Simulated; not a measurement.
# Where F_i (7-fold void) puts its levels in the gap of KYBeF6 (P2_1/m), part 2 of 2

Charge states of F_i (7-fold void) in KYBeF6 (P2_1/m), set against the band edges. Model: a cell of 36 host atoms with 1 F put in.

Place-levels on PBEsol runs: charge-transition levels and formation energies with image-charge correction and potential alignment at the atomic sites; PAW set soft_1.

So far. Step 4 (place-levels, PBEsol, k-mesh 1x1x1 Gamma): Under PBEsol the gap is 7.48 eV, (+1/0) -0.30 (outside the gap), (0/−1) 0.89 eV; the stage before (PBEsol, at other k-points) gave a gap of 7.48 eV and levels within 0.15 eV of these. Step 5 (Placing the levels, PBEsol, k-mesh 1x1x1 quarter point): Under PBEsol the gap is 7.48 eV, (+1/0) -0.16 (outside the gap) (with band filling), (0/−1) 0.88 eV; the stage before (PBEsol, at other k-points) gave a gap of 7.48 eV and levels within 0.14 eV of these.

## (6) place-levels, PBEsol, k-mesh 1x1x1 zone corner

The energy is taken again at a 1×1×1 shifted mesh, on the same structure.

The input, qm1.s2/input.yaml:

```yaml
crystal:
  checkpoint: "../qm1.relax.run"
  host: checkpoint
total_charge: -1
basis:
  ecutwfc: 420
  xc_grid: 2
hamiltonian:
  xc: pbesol
  pseudopotentials: { kind: paw, paw: { folder: soft_1 }, xc_functional: pbe }
kpoints:
  mp_grid: { grid: [1, 1, 1], shift: [0.5, 0.5, 0.5] }
scf:
  occupations: { method: fermi_dirac, width: 0.01 }
  max_iter: 100
output:
  forces: true
  eigenvalues: true
  charged_corrections:
    epsilon: [2.2, 2.26, 2.2]
    static_epsilon: [[7.71, 0.0, 0.52], [0.0, 8.84, 0.0], [0.52, 0.0, 8.61]]
    defect_position: [0.472721, 0.259433, 0.277279]
checkpoint:
  read: "../qm1.relax.run"
  write: "../qm1.s2.run"
  compress: false
  write_wavefunctions: false
  write_every: 100000
```

The job ended after 3 s (8 threads of Arm Neoverse N1, shared host; peak memory 0.75 GiB).

The input, levels.s2.yaml:

```yaml
host:
  run: host.s2.run
  levels_from: { run: edges.s2.run }
states: [qm1.s2.run, q0_M1.s2.run, qp1.s2.run, qp1_M2.s2.run]
geometry_from:
  qm1.s2.run: qm1.relax.run
  q0_M1.s2.run: q0_M1.relax.run
  qp1.s2.run: qp1.relax_smeared.run
  qp1_M2.s2.run: qp1_M2.relax.run
  host.s2.run: host.relax.run
chemical_potentials:
  F:
    energy: -797.650638
    dataset: "<sha256 of the dataset>"
```

Started as:

```
> dft place-levels levels.s2.yaml -- --threads 8 --pin off --max-ram 15073MiB
```

It took 0.33 s on 8 threads.

Under PBEsol the gap is 7.48 eV, (+1/0) -0.17 (outside the gap) (with band filling), (0/−1) 0.88 eV; the stage before (PBEsol, at other k-points) gave a gap of 7.48 eV and levels within 0.01 eV of these.

## (7) Levels against the band edges, PBEsol, k-mesh 2x2x2 Gamma

The energy is taken again at a 2×2×2 Γ-centred mesh, on the same structure.

qm1.s3/input.yaml, as its differences from qm1.s2/input.yaml of step 6:

```diff
@@ -11,3 +11,3 @@
 kpoints:
-  mp_grid: { grid: [1, 1, 1], shift: [0.5, 0.5, 0.5] }
+  mp_grid: { grid: [2, 2, 2] }
 scf:
@@ -24,3 +24,3 @@
   read: "../qm1.relax.run"
-  write: "../qm1.s2.run"
+  write: "../qm1.s3.run"
   compress: false
```

The job ended after 12 s (8 threads; peak memory 2.8 GiB).

The input, levels.s3.yaml:

```yaml
host:
  run: host.s3.run
  levels_from: { run: edges.s3.run }
states: [qm1.s3.run, q0_M1.s3.run, qp1.s3.run, qp1_M2.s3.run]
geometry_from:
  qm1.s3.run: qm1.relax.run
  q0_M1.s3.run: q0_M1.relax.run
  qp1.s3.run: qp1.relax_smeared.run
  qp1_M2.s3.run: qp1_M2.relax.run
  host.s3.run: host.relax.run
chemical_potentials:
  F:
    energy: -797.650638
    dataset: "<sha256 of the dataset>"
```

Started as:

```
> dft place-levels levels.s3.yaml -- --threads 8 --pin off --max-ram 15073MiB
```

Wall time 0.35 s (8 threads).

Under PBEsol the gap is 7.48 eV, (+1/0) -0.15 (outside the gap) (with band filling), (0/−1) 0.88 eV; the stage before (PBEsol, at other k-points) gave a gap of 7.48 eV and levels within 0.02 eV of these.

## (8) Placing the levels, PBEsol, k-mesh 3x3x3 Gamma

The energy is taken again at a 3×3×3 Γ-centred mesh, on the same structure.

qm1.s4/input.yaml, as its differences from qm1.s3/input.yaml of step 7:

```diff
@@ -11,3 +11,3 @@
 kpoints:
-  mp_grid: { grid: [2, 2, 2] }
+  mp_grid: { grid: [3, 3, 3] }
 scf:
@@ -24,3 +24,3 @@
   read: "../qm1.relax.run"
-  write: "../qm1.s3.run"
+  write: "../qm1.s4.run"
   compress: false
```

The job ended after 42 s (8 threads; peak memory 3.4 GiB).

The input, levels.s4.yaml:

```yaml
host:
  run: host.s4.run
  levels_from: { run: edges.s4.run }
states: [qm1.s4.run, q0_M1.s4.run, qp1.s4.run, qp1_M2.s4.run]
geometry_from:
  qm1.s4.run: qm1.relax.run
  q0_M1.s4.run: q0_M1.relax.run
  qp1.s4.run: qp1.relax_smeared.run
  qp1_M2.s4.run: qp1_M2.relax.run
  host.s4.run: host.relax.run
chemical_potentials:
  F:
    energy: -797.650638
    dataset: "<sha256 of the dataset>"
```

Started as:

```
> dft place-levels levels.s4.yaml -- --threads 8 --pin off --max-ram 15073MiB
```

Run time: 0.38 s. Hardware: 8 threads.

Under PBEsol the gap is 7.48 eV, (+1/0) -0.15 (outside the gap) (with band filling), (0/−1) 0.88 eV; the stage before (PBEsol, at other k-points) gave a gap of 7.48 eV and levels within 0.00 eV of these.

## (9) Cost and result

Levels between neighbouring charges, in eV above each run's own valence top:

```tsv
	gap (eV)	(+1/0)	(0/−1)	CPU time a state at this stage (restarts are quicker than cold starts)
PBEsol, 2×2×2 shifted mesh	7.48	-0.15	0.88	3.5 min
k-mesh 1x1x1 Gamma	7.48	-0.30	0.89	28 s
k-mesh 1x1x1 quarter point	7.48	-0.16	0.88	27 s
k-mesh 1x1x1 zone corner	7.48	-0.17	0.88	28 s
k-mesh 2x2x2 Gamma	7.48	-0.15	0.88	2.4 min
k-mesh 3x3x3 Gamma	7.48	-0.15	0.88	9.2 min
```

Cost of the single points in the series (mean over the states), on Arm Neoverse N1, shared host:

```tsv
setting	threads	wall time	peak memory (GiB)	SCF cycles	plane waves
k-mesh 1x1x1 Gamma	8	4.4 s	0.83	8	9279
k-mesh 1x1x1 quarter point	8	4.3 s	1.1	2	9279
k-mesh 1x1x1 zone corner	8	4.4 s	1.0	8	9279
k-mesh 2x2x2 Gamma	8	20 s	3.1	7	9279
k-mesh 3x3x3 Gamma	8	71 s	4.0	7	9279
```

## (10) Results

| Quantity | Value |
| --- | --- |
| gap of the host | 7.48 eV (PBEsol) |
| level (plus 1/0) | 0.15 eV below the valence top (-0.26 eV above the valence top without the band-filling term) |
| level (0/minus 1) | 0.88 eV above the valence top |
| lowest of the charges placed, just above the valence top (0.02 eV) | 0 |
| lowest of the charges placed, just below the conduction bottom (0.02 eV) | −1 |
| lowest formation energy at mid-gap of the charges run, elemental references | -2.15 eV |

**Reading.** Of the charges placed (−1, 0 and +1), the lowest changes at 0.88 eV (0/−1) above the valence top, in a gap of 7.48 eV. Charges below −1 were not placed, so these runs say nothing of levels that involve them. States placed: +1 at 2 μB and 0 μB; 0 at 1 μB; −1 at 0 μB. Other spin states or structures, where not listed, weren't placed. The program finds carriers beyond a band edge of the host and adds a band-filling term at charge +1 (-0.10 eV); steps to such a charge show no bound level, and a defect level inside a band would be read the same way. Against the last setting (k-mesh 3x3x3 Gamma) the levels differ by up to 0.15 eV at k-mesh 1x1x1 Gamma, 0.01 eV at k-mesh 1x1x1 quarter point, 0.02 eV at k-mesh 1x1x1 zone corner, 0.00 eV at k-mesh 2x2x2 Gamma; coarse members of the series are not the defect's levels. At charge −1 and 0 the atom put in ends up to 1.1 Å from its starting place, so the name tells the start alone and the levels can join different sites. The program doubts the alignment of potentials for at least one state, a sign that the cell is small. What this leaves open: the images are only 7.4 Å apart; PBEsol makes the gap too small and tends to spread out bound carriers; where a gas molecule sets a chemical potential or the host's formation energy, its binding is uncorrected.

[Logs are printed without paths, hosts, clocks, repeated set-up lines and the standing remarks that a program may print on its own settings, such as how far it seeks lower states.]

[Hosts, paths, dates, database ids (printed as entryN), source tags and the programs' standing remarks are cut or masked in the printed files.]

[Where a table of states has a column of steps, it counts the stored structures, which are thinned; the runs took as many ionic steps or more.]

[A defect's name tells the site on which it was built; relaxed atoms can leave that site.]

[For some hosts the program warned that the k-mesh of the response run may be too coarse for force constants and the static dielectric constant; such warnings are not shown here.]
